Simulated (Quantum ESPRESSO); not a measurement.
# TmTl: a ladder in the k mesh, part 2 of 2

Two starts of TmTl are run at each rung of the k mesh.

Quantum ESPRESSO 7.5; PBE; plane waves with SSSP 1.3 efficiency PBE potentials, no spin-orbit coupling (settings of the first rung).

So far, largest spin moment in the atom's sphere (μB): step 2 (rung 1, start ferro +) 1.44; step 3 (rung 1, start antiferro q=(1/2,1/2,1/2) +-) 1.31; step 4 (rung 2, start ferro +) 1.34; step 5 (rung 2, start antiferro q=(1/2,1/2,1/2) +-) 1.35.

### Step 6. Rung 3, start ferro +

The input, pw.py:

```python
from ase import Atoms
from ase.calculators.espresso import Espresso, EspressoProfile

atoms = Atoms(['Tm', 'Tl'],
    cell=[[3.711, 0.0, 0.0],
         [0.0, 3.711, 0.0],
         [0.0, 0.0, 3.711]],
    scaled_positions=[[0.5, 0.5, 0.5],
         [0.0, 0.0, 0.0]],
    pbc=True,
    magmoms=[2.0, 0.0])
input_data = {
    'control': {'calculation': 'scf', 'prefix': 'pwscf', 'outdir': './tmp', 'disk_io': 'nowf', 'tprnfor': True, 'tstress': True},
    'system': {'ecutwfc': 50.0, 'ecutrho': 400.0, 'nbnd': 26, 'occupations': 'smearing', 'smearing': 'fd', 'degauss': 0.00734986, 'nspin': 2},
    'electrons': {'conv_thr': 4e-09, 'electron_maxstep': 150, 'mixing_beta': 0.3},
}
atoms.calc = Espresso(
    profile=EspressoProfile(command='mpirun -n 4 pw.x -nk 4', pseudo_dir='pseudo'),
    pseudopotentials={'Tl': 'Tl_pbe_v1.2.uspp.F.UPF', 'Tm': 'Tm.paw.z_23.atompaw.wentzcovitch.v1.2.upf'},
    input_data=input_data,
    kpts=(6, 6, 6),
    koffset=(0, 0, 0))
atoms.get_potential_energy()
energy = atoms.calc.results['free_energy']
print(f'free energy: {energy:.6f} eV')
print('site moments (muB):', atoms.get_magnetic_moments().round(3))
```

Started as:

```sh
> OMP_NUM_THREADS=1 python3 pw.py > pw.log
```

What it wrote:

```text
     [... lines left out ...]
free energy: -14848.888005 eV
site moments (muB): [ 1.261 -0.008]
--- espresso.pwo ---
Program PWSCF v.7.5 starts
     [... lines left out ...]
     number of atoms/cell      =            2
     [... lines left out ...]
     number of electrons       =        36.00
     number of Kohn-Sham states=           26
     kinetic-energy cutoff     =      50.0000  Ry
     charge density cutoff     =     400.0000  Ry
     scf convergence threshold =      4.0E-09
     [... lines left out ...]
     48 Sym. Ops., with inversion, found
     [... lines left out ...]
     number of k points=    20  Fermi-Dirac smearing, width (Ry)=  0.0073
     [... lines left out ...]
     iteration # 25     ecut=    50.00 Ry     beta= 0.30
     [... lines left out ...]
     Magnetic moment per site  (integrated on atomic sphere of radius R)
     atom   1 (R=0.357)  charge= 21.2461  magn=  1.2613
     atom   2 (R=0.357)  charge= 11.7513  magn= -0.0083
     [... lines left out ...]
     the Fermi energy is    14.6174 ev
!    total energy              =   -1091.37323400 Ry
     estimated scf accuracy    <          6.5E-11 Ry
     smearing contrib. (-TS)   =      -0.01867880 Ry
     [... lines left out ...]
     total magnetization       =     1.24 Bohr mag/cell
     absolute magnetization    =     1.29 Bohr mag/cell
     convergence has been achieved in  25 iterations
     [... lines left out ...]
     Total force =     0.000000     Total SCF correction =     0.000000
     [... lines left out ...]
          total   stress  (Ry/bohr**3)                   (kbar)     P=       54.84
     [... lines left out ...]
```

Elapsed: 29 s, on 4 MPI ranks of AMD EPYC 9R45, shared host; peak memory 1 GiB.

Numbers from this step:

| Property | Result |
| --- | --- |
| magnetization | 1.243 μB |
| final state | ferromagnetic |
| largest moment | 1.261 μB |

### Step 7. Rung 3, start antiferro q=(1/2,1/2,1/2) +-

The input, pw.py:

```python
from ase import Atoms
from ase.calculators.espresso import Espresso, EspressoProfile

atoms = Atoms(['Tm', 'Tm', 'Tl', 'Tl'],
    cell=[[7.422, 0.0, 0.0],
         [3.711, 3.711, 0.0],
         [3.711, 0.0, 3.711]],
    scaled_positions=[[0.75, 0.5, 0.5],
         [0.25, 0.5, 0.5],
         [0.0, 0.0, 0.0],
         [0.5, 0.0, 0.0]],
    pbc=True,
    magmoms=[2.0, -2.0, 0.0, 0.0])
input_data = {
    'control': {'calculation': 'scf', 'prefix': 'pwscf', 'outdir': './tmp', 'disk_io': 'nowf', 'tprnfor': True, 'tstress': True},
    'system': {'ecutwfc': 50.0, 'ecutrho': 400.0, 'nbnd': 46, 'occupations': 'smearing', 'smearing': 'fd', 'degauss': 0.00734986, 'nspin': 2},
    'electrons': {'conv_thr': 8e-09, 'electron_maxstep': 150, 'mixing_beta': 0.3},
}
atoms.calc = Espresso(
    profile=EspressoProfile(command='mpirun -n 4 pw.x -nk 4', pseudo_dir='pseudo'),
    pseudopotentials={'Tl': 'Tl_pbe_v1.2.uspp.F.UPF', 'Tm': 'Tm.paw.z_23.atompaw.wentzcovitch.v1.2.upf'},
    input_data=input_data,
    kpts=(3, 6, 6),
    koffset=(0, 0, 0))
atoms.get_potential_energy()
energy = atoms.calc.results['free_energy']
print(f'free energy: {energy:.6f} eV')
print('site moments (muB):', atoms.get_magnetic_moments().round(3))
```

Started as:

```sh
> OMP_NUM_THREADS=1 python3 pw.py > pw.log
```

What it wrote:

```text
     [... lines left out ...]
free energy: -29697.772736 eV
site moments (muB): [ 1.272 -1.272  0.     0.   ]
--- espresso.pwo ---
Program PWSCF v.7.5 starts
     [... lines left out ...]
     number of atoms/cell      =            4
     [... lines left out ...]
     number of electrons       =        72.00
     number of Kohn-Sham states=           46
     kinetic-energy cutoff     =      50.0000  Ry
     charge density cutoff     =     400.0000  Ry
     scf convergence threshold =      8.0E-09
     [... lines left out ...]
     48 Sym. Ops., with inversion, found (24 have fractional translation)
     [... lines left out ...]
     number of k points=    10  Fermi-Dirac smearing, width (Ry)=  0.0073
     [... lines left out ...]
     iteration # 31     ecut=    50.00 Ry     beta= 0.30
     [... lines left out ...]
     Magnetic moment per site  (integrated on atomic sphere of radius R)
     atom   1 (R=0.179)  charge= 21.2460  magn=  1.2716
     atom   2 (R=0.179)  charge= 21.2459  magn= -1.2717
     atom   3 (R=0.179)  charge= 11.7518  magn=  0.0000
     atom   4 (R=0.179)  charge= 11.7518  magn=  0.0000
     [... lines left out ...]
     the Fermi energy is    14.6105 ev
!    total energy              =   -2182.74622733 Ry
     estimated scf accuracy    <          3.3E-09 Ry
     smearing contrib. (-TS)   =      -0.03749166 Ry
     [... lines left out ...]
     total magnetization       =    -0.00 Bohr mag/cell
     absolute magnetization    =     2.57 Bohr mag/cell
     convergence has been achieved in  31 iterations
     [... lines left out ...]
     Total force =     0.000000     Total SCF correction =     0.000000
     [... lines left out ...]
          total   stress  (Ry/bohr**3)                   (kbar)     P=       53.60
     [... lines left out ...]
```

Run time: 1.7 min. Hardware: 4 MPI ranks; peak memory 1.5 GiB; 6.7 min of CPU time.

This step gave:

- magnetization: 0 μB
- final state: antiferromagnetic
- largest moment: 1.272 μB

### Step 8. Rung 4, start ferro +

The input, pw.py:

```python
from ase import Atoms
from ase.calculators.espresso import Espresso, EspressoProfile

atoms = Atoms(['Tm', 'Tl'],
    cell=[[3.711, 0.0, 0.0],
         [0.0, 3.711, 0.0],
         [0.0, 0.0, 3.711]],
    scaled_positions=[[0.5, 0.5, 0.5],
         [0.0, 0.0, 0.0]],
    pbc=True,
    magmoms=[2.0, 0.0])
input_data = {
    'control': {'calculation': 'scf', 'prefix': 'pwscf', 'outdir': './tmp', 'disk_io': 'nowf', 'tprnfor': True, 'tstress': True},
    'system': {'ecutwfc': 50.0, 'ecutrho': 400.0, 'nbnd': 26, 'occupations': 'smearing', 'smearing': 'fd', 'degauss': 0.00734986, 'nspin': 2},
    'electrons': {'conv_thr': 4e-09, 'electron_maxstep': 150, 'mixing_beta': 0.3},
}
atoms.calc = Espresso(
    profile=EspressoProfile(command='mpirun -n 4 pw.x -nk 4', pseudo_dir='pseudo'),
    pseudopotentials={'Tl': 'Tl_pbe_v1.2.uspp.F.UPF', 'Tm': 'Tm.paw.z_23.atompaw.wentzcovitch.v1.2.upf'},
    input_data=input_data,
    kpts=(8, 8, 8),
    koffset=(0, 0, 0))
atoms.get_potential_energy()
energy = atoms.calc.results['free_energy']
print(f'free energy: {energy:.6f} eV')
print('site moments (muB):', atoms.get_magnetic_moments().round(3))
```

Started as:

```sh
> OMP_NUM_THREADS=1 python3 pw.py > pw.log
```

What it wrote:

```text
     [... lines left out ...]
free energy: -14848.940458 eV
site moments (muB): [1.31  0.009]
--- espresso.pwo ---
Program PWSCF v.7.5 starts
     [... lines left out ...]
     number of atoms/cell      =            2
     [... lines left out ...]
     number of electrons       =        36.00
     number of Kohn-Sham states=           26
     kinetic-energy cutoff     =      50.0000  Ry
     charge density cutoff     =     400.0000  Ry
     scf convergence threshold =      4.0E-09
     [... lines left out ...]
     48 Sym. Ops., with inversion, found
     [... lines left out ...]
     number of k points=    35  Fermi-Dirac smearing, width (Ry)=  0.0073
     [... lines left out ...]
     iteration # 20     ecut=    50.00 Ry     beta= 0.30
     [... lines left out ...]
     Magnetic moment per site  (integrated on atomic sphere of radius R)
     atom   1 (R=0.357)  charge= 21.2345  magn=  1.3098
     atom   2 (R=0.357)  charge= 11.7588  magn=  0.0094
     [... lines left out ...]
     the Fermi energy is    14.5324 ev
!    total energy              =   -1091.37708921 Ry
     estimated scf accuracy    <          1.9E-10 Ry
     smearing contrib. (-TS)   =      -0.01708291 Ry
     [... lines left out ...]
     total magnetization       =     1.34 Bohr mag/cell
     absolute magnetization    =     1.34 Bohr mag/cell
     convergence has been achieved in  20 iterations
     [... lines left out ...]
     Total force =     0.000000     Total SCF correction =     0.000000
     [... lines left out ...]
          total   stress  (Ry/bohr**3)                   (kbar)     P=       54.90
     [... lines left out ...]
```

Elapsed: 29 s, on 4 MPI ranks; peak memory 1 GiB.

Read from the output:

- magnetization: 1.335 μB
- final state: ferromagnetic
- largest moment: 1.310 μB

### Step 9. Rung 4, start antiferro q=(1/2,1/2,1/2) +-

The input, pw.py:

```python
from ase import Atoms
from ase.calculators.espresso import Espresso, EspressoProfile

atoms = Atoms(['Tm', 'Tm', 'Tl', 'Tl'],
    cell=[[7.422, 0.0, 0.0],
         [3.711, 3.711, 0.0],
         [3.711, 0.0, 3.711]],
    scaled_positions=[[0.75, 0.5, 0.5],
         [0.25, 0.5, 0.5],
         [0.0, 0.0, 0.0],
         [0.5, 0.0, 0.0]],
    pbc=True,
    magmoms=[2.0, -2.0, 0.0, 0.0])
input_data = {
    'control': {'calculation': 'scf', 'prefix': 'pwscf', 'outdir': './tmp', 'disk_io': 'nowf', 'tprnfor': True, 'tstress': True},
    'system': {'ecutwfc': 50.0, 'ecutrho': 400.0, 'nbnd': 46, 'occupations': 'smearing', 'smearing': 'fd', 'degauss': 0.00734986, 'nspin': 2},
    'electrons': {'conv_thr': 8e-09, 'electron_maxstep': 150, 'mixing_beta': 0.3},
}
atoms.calc = Espresso(
    profile=EspressoProfile(command='mpirun -n 4 pw.x -nk 4', pseudo_dir='pseudo'),
    pseudopotentials={'Tl': 'Tl_pbe_v1.2.uspp.F.UPF', 'Tm': 'Tm.paw.z_23.atompaw.wentzcovitch.v1.2.upf'},
    input_data=input_data,
    kpts=(4, 8, 8),
    koffset=(0, 0, 0))
atoms.get_potential_energy()
energy = atoms.calc.results['free_energy']
print(f'free energy: {energy:.6f} eV')
print('site moments (muB):', atoms.get_magnetic_moments().round(3))
```

Started as:

```sh
> OMP_NUM_THREADS=1 python3 pw.py > pw.log
```

What it wrote:

```text
     [... lines left out ...]
free energy: -29697.875580 eV
site moments (muB): [ 1.302 -1.302  0.     0.   ]
--- espresso.pwo ---
Program PWSCF v.7.5 starts
     [... lines left out ...]
     number of atoms/cell      =            4
     [... lines left out ...]
     number of electrons       =        72.00
     number of Kohn-Sham states=           46
     kinetic-energy cutoff     =      50.0000  Ry
     charge density cutoff     =     400.0000  Ry
     scf convergence threshold =      8.0E-09
     [... lines left out ...]
     48 Sym. Ops., with inversion, found (24 have fractional translation)
     [... lines left out ...]
     number of k points=    19  Fermi-Dirac smearing, width (Ry)=  0.0073
     [... lines left out ...]
     iteration # 24     ecut=    50.00 Ry     beta= 0.30
     [... lines left out ...]
     Magnetic moment per site  (integrated on atomic sphere of radius R)
     atom   1 (R=0.179)  charge= 21.2350  magn=  1.3021
     atom   2 (R=0.179)  charge= 21.2348  magn= -1.3022
     atom   3 (R=0.179)  charge= 11.7590  magn=  0.0000
     atom   4 (R=0.179)  charge= 11.7590  magn=  0.0000
     [... lines left out ...]
     the Fermi energy is    14.5363 ev
!    total energy              =   -2182.75378616 Ry
     estimated scf accuracy    <          7.1E-09 Ry
     smearing contrib. (-TS)   =      -0.03462311 Ry
     [... lines left out ...]
     total magnetization       =    -0.00 Bohr mag/cell
     absolute magnetization    =     2.63 Bohr mag/cell
     convergence has been achieved in  24 iterations
     [... lines left out ...]
     Total force =     0.000000     Total SCF correction =     0.000000
     [... lines left out ...]
          total   stress  (Ry/bohr**3)                   (kbar)     P=       54.42
     [... lines left out ...]
```

The job ended after 1.7 min (4 MPI ranks; peak memory 1.6 GiB).

Numbers from this step:

```yaml
magnetization: 0 μB
final_state: antiferromagnetic
largest_moment: 1.302 μB
```

### Step 10. Rung 5, start ferro +

The input, pw.py:

```python
from ase import Atoms
from ase.calculators.espresso import Espresso, EspressoProfile

atoms = Atoms(['Tm', 'Tl'],
    cell=[[3.711, 0.0, 0.0],
         [0.0, 3.711, 0.0],
         [0.0, 0.0, 3.711]],
    scaled_positions=[[0.5, 0.5, 0.5],
         [0.0, 0.0, 0.0]],
    pbc=True,
    magmoms=[2.0, 0.0])
input_data = {
    'control': {'calculation': 'scf', 'prefix': 'pwscf', 'outdir': './tmp', 'disk_io': 'nowf', 'tprnfor': True, 'tstress': True},
    'system': {'ecutwfc': 50.0, 'ecutrho': 400.0, 'nbnd': 26, 'occupations': 'smearing', 'smearing': 'fd', 'degauss': 0.00734986, 'nspin': 2},
    'electrons': {'conv_thr': 4e-09, 'electron_maxstep': 150, 'mixing_beta': 0.3},
}
atoms.calc = Espresso(
    profile=EspressoProfile(command='mpirun -n 4 pw.x -nk 4', pseudo_dir='pseudo'),
    pseudopotentials={'Tl': 'Tl_pbe_v1.2.uspp.F.UPF', 'Tm': 'Tm.paw.z_23.atompaw.wentzcovitch.v1.2.upf'},
    input_data=input_data,
    kpts=(10, 10, 10),
    koffset=(0, 0, 0))
atoms.get_potential_energy()
energy = atoms.calc.results['free_energy']
print(f'free energy: {energy:.6f} eV')
print('site moments (muB):', atoms.get_magnetic_moments().round(3))
```

Started as:

```sh
> OMP_NUM_THREADS=1 python3 pw.py > pw.log
```

What it wrote:

```text
     [... lines left out ...]
free energy: -14848.930473 eV
site moments (muB): [ 1.297e+00 -1.000e-03]
--- espresso.pwo ---
Program PWSCF v.7.5 starts
     [... lines left out ...]
     number of atoms/cell      =            2
     [... lines left out ...]
     number of electrons       =        36.00
     number of Kohn-Sham states=           26
     kinetic-energy cutoff     =      50.0000  Ry
     charge density cutoff     =     400.0000  Ry
     scf convergence threshold =      4.0E-09
     [... lines left out ...]
     48 Sym. Ops., with inversion, found
     [... lines left out ...]
     number of k points=    56  Fermi-Dirac smearing, width (Ry)=  0.0073
     [... lines left out ...]
     iteration # 23     ecut=    50.00 Ry     beta= 0.30
     [... lines left out ...]
     Magnetic moment per site  (integrated on atomic sphere of radius R)
     atom   1 (R=0.357)  charge= 21.2383  magn=  1.2967
     atom   2 (R=0.357)  charge= 11.7543  magn= -0.0009
     [... lines left out ...]
     the Fermi energy is    14.5466 ev
!    total energy              =   -1091.37635528 Ry
     estimated scf accuracy    <          4.2E-10 Ry
     smearing contrib. (-TS)   =      -0.01736220 Ry
     [... lines left out ...]
     total magnetization       =     1.30 Bohr mag/cell
     absolute magnetization    =     1.31 Bohr mag/cell
     convergence has been achieved in  23 iterations
     [... lines left out ...]
     Total force =     0.000000     Total SCF correction =     0.000000
     [... lines left out ...]
          total   stress  (Ry/bohr**3)                   (kbar)     P=       54.40
     [... lines left out ...]
```

It took 40 s on 4 MPI ranks; peak memory 1.1 GiB; 2.6 min of CPU time.

This step gave:

```yaml
magnetization: 1.299 μB
final_state: ferromagnetic
largest_moment: 1.297 μB
```

### Step 11. Rung 5, start antiferro q=(1/2,1/2,1/2) +-

The input, pw.py:

```python
from ase import Atoms
from ase.calculators.espresso import Espresso, EspressoProfile

atoms = Atoms(['Tm', 'Tm', 'Tl', 'Tl'],
    cell=[[7.422, 0.0, 0.0],
         [3.711, 3.711, 0.0],
         [3.711, 0.0, 3.711]],
    scaled_positions=[[0.75, 0.5, 0.5],
         [0.25, 0.5, 0.5],
         [0.0, 0.0, 0.0],
         [0.5, 0.0, 0.0]],
    pbc=True,
    magmoms=[2.0, -2.0, 0.0, 0.0])
input_data = {
    'control': {'calculation': 'scf', 'prefix': 'pwscf', 'outdir': './tmp', 'disk_io': 'nowf', 'tprnfor': True, 'tstress': True},
    'system': {'ecutwfc': 50.0, 'ecutrho': 400.0, 'nbnd': 46, 'occupations': 'smearing', 'smearing': 'fd', 'degauss': 0.00734986, 'nspin': 2},
    'electrons': {'conv_thr': 8e-09, 'electron_maxstep': 150, 'mixing_beta': 0.3},
}
atoms.calc = Espresso(
    profile=EspressoProfile(command='mpirun -n 4 pw.x -nk 4', pseudo_dir='pseudo'),
    pseudopotentials={'Tl': 'Tl_pbe_v1.2.uspp.F.UPF', 'Tm': 'Tm.paw.z_23.atompaw.wentzcovitch.v1.2.upf'},
    input_data=input_data,
    kpts=(5, 10, 10),
    koffset=(0, 0, 0))
atoms.get_potential_energy()
energy = atoms.calc.results['free_energy']
print(f'free energy: {energy:.6f} eV')
print('site moments (muB):', atoms.get_magnetic_moments().round(3))
```

Started as:

```sh
> OMP_NUM_THREADS=1 python3 pw.py > pw.log
```

What it wrote:

```text
     [... lines left out ...]
free energy: -29697.857406 eV
site moments (muB): [ 1.298 -1.298 -0.    -0.   ]
--- espresso.pwo ---
Program PWSCF v.7.5 starts
     [... lines left out ...]
     number of atoms/cell      =            4
     [... lines left out ...]
     number of electrons       =        72.00
     number of Kohn-Sham states=           46
     kinetic-energy cutoff     =      50.0000  Ry
     charge density cutoff     =     400.0000  Ry
     scf convergence threshold =      8.0E-09
     [... lines left out ...]
     48 Sym. Ops., with inversion, found (24 have fractional translation)
     [... lines left out ...]
     number of k points=    28  Fermi-Dirac smearing, width (Ry)=  0.0073
     [... lines left out ...]
     iteration # 25     ecut=    50.00 Ry     beta= 0.30
     [... lines left out ...]
     Magnetic moment per site  (integrated on atomic sphere of radius R)
     atom   1 (R=0.179)  charge= 21.2381  magn=  1.2985
     atom   2 (R=0.179)  charge= 21.2381  magn= -1.2985
     atom   3 (R=0.179)  charge= 11.7548  magn= -0.0000
     atom   4 (R=0.179)  charge= 11.7548  magn= -0.0000
     [... lines left out ...]
     the Fermi energy is    14.5439 ev
!    total energy              =   -2182.75245042 Ry
     estimated scf accuracy    <          5.9E-10 Ry
     smearing contrib. (-TS)   =      -0.03486787 Ry
     [... lines left out ...]
     total magnetization       =    -0.00 Bohr mag/cell
     absolute magnetization    =     2.62 Bohr mag/cell
     convergence has been achieved in  25 iterations
     [... lines left out ...]
     Total force =     0.000000     Total SCF correction =     0.000000
     [... lines left out ...]
          total   stress  (Ry/bohr**3)                   (kbar)     P=       54.53
     [... lines left out ...]
```

The job ended after 2.1 min (4 MPI ranks; peak memory 1.6 GiB; 8.3 min of CPU time).

Numbers from this step:

```
magnetization  : 0 μB
final state    : antiferromagnetic
largest moment : 1.299 μB
```

### Step 12. Side by side

Ladder, by row:

```csv
rung,mesh,state from the first start,state from the second start,second less first (meV a seeded atom),"moment, first (μB)","moment, second (μB)",CPU time (s)
1,2x2x2,ferromagnetic,antiferromagnetic,15.09,1.443,1.306,549.1
2,4x4x4,ferromagnetic,antiferromagnetic,-62.76,1.342,1.352,468.8
3,6x6x6,ferromagnetic,antiferromagnetic,1.637,1.261,1.272,513.6
4,8x8x8,ferromagnetic,antiferromagnetic,2.668,1.31,1.302,522.8
5,10x10x10,ferromagnetic,antiferromagnetic,1.77,1.297,1.299,653.1
```

### Step 13. Results

* range of the largest moment, first start: 1.26 to 1.44 μB; second start 1.27 to 1.35 μB
* range of CPU time: 7.8 min to 11 min
* range of the energy difference: -62.8 to 15.1 meV a seeded atom
* first rung that agrees with the last (margins below): 3

What this shows: From rung 3 on the states are those of the last rung, the moments stay within 0.05 μB of it and the difference within 1 meV; rung 3 took 79 % of its CPU time. The sign of the difference changes along the ladder, so the order that comes out lowest hangs on the rung. Open 4f shells have many stationary orbital fillings, so the state need not be the lowest, and spin-only moments miss the orbital part. Without a U the 4f states are treated as itinerant, which they seldom are. Energies are free energies at an electronic temperature of 1160 K, which lowers moments and differences where the moments are itinerant.

[Logs and program files are shortened in this print: banners, set-up blocks, solver, clock and traceback lines can be left out without a mark of their own.]

[Logs are printed without paths, hosts, clocks, repeated set-up lines and the standing remarks that a program may print on its own settings, such as how far it seeks lower states.]

[Hosts, paths, dates, database ids (printed as entryN), source tags and the programs' standing remarks are cut or masked in the printed files.]

[Where a cell is said to come from a database of computed structures, the database is the Materials Project.]
